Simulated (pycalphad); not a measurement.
An equivalent pycalphad script:

```python
from pycalphad import Database, equilibrium, calculate, variables as v
import numpy as np
db = Database('COST507.tdb')
comps = ['AL', 'SN', 'ZN', 'VA']
phases = ['BCT_A5', 'FCC_A1', 'HCP_ZN', 'LIQUID']
eq = equilibrium(db, comps, phases, {v.X('SN'): 0.0238, v.X('ZN'): 0.0344, v.T: np.arange(1100, 349, -20), v.P: 101325, v.N: 1}, output=['HM', 'SM'])
```

Source of the numbers: pycalphad with the COST 507 light-alloy database (1999); pressure 1 atm. The database dates from 1999; later assessments differ in places, in temperatures and in the compounds included. Amounts are mole fractions of atoms.

Results at three of the temperatures:

```
T = 840.00 K, P = 101325 Pa, N = 1 mol of atoms
G = -34152 J/mol, H = 16874 J/mol, S = 60.75 J/(mol K)  (SER reference)
chemical potentials (J/mol): Al -32590, Sn -61288, Zn -58127
phase             fraction      x(Al)      x(Sn)      x(Zn)
FCC_A1              0.8950     0.9723     0.0014     0.0263
LIQUID              0.1050     0.6818     0.2148     0.1035
```

```
T = 760.00 K, P = 101325 Pa, N = 1 mol of atoms
G = -29476 J/mol, H = 13517 J/mol, S = 56.57 J/(mol K)  (SER reference)
chemical potentials (J/mol): Al -28196, Sn -51708, Zn -49119
phase             fraction      x(Al)      x(Sn)      x(Zn)
FCC_A1              0.9622     0.9681   0.000962     0.0309
LIQUID              0.0378     0.2717     0.6049     0.1233
```

```
T = 640.00 K, P = 101325 Pa, N = 1 mol of atoms
G = -23002 J/mol, H = 9816 J/mol, S = 51.28 J/(mol K)  (SER reference)
chemical potentials (J/mol): Al -22051, Sn -39800, Zn -37406
phase             fraction      x(Al)      x(Sn)      x(Zn)
FCC_A1              0.9709     0.9675   0.000319     0.0322
LIQUID              0.0291     0.0849     0.8068     0.1083
```

Changes of the phase set, refined by bisection:

```csv
T (°C),phases above,phases below
633.8,liquid,fcc + liquid
208.4,fcc + liquid,bct (Sn) + fcc + liquid
207.3,bct (Sn) + fcc + liquid,bct (Sn) + fcc
153.1,bct (Sn) + fcc,bct (Sn) + fcc + hcp (Zn)
```

FCC_A1 is fcc.
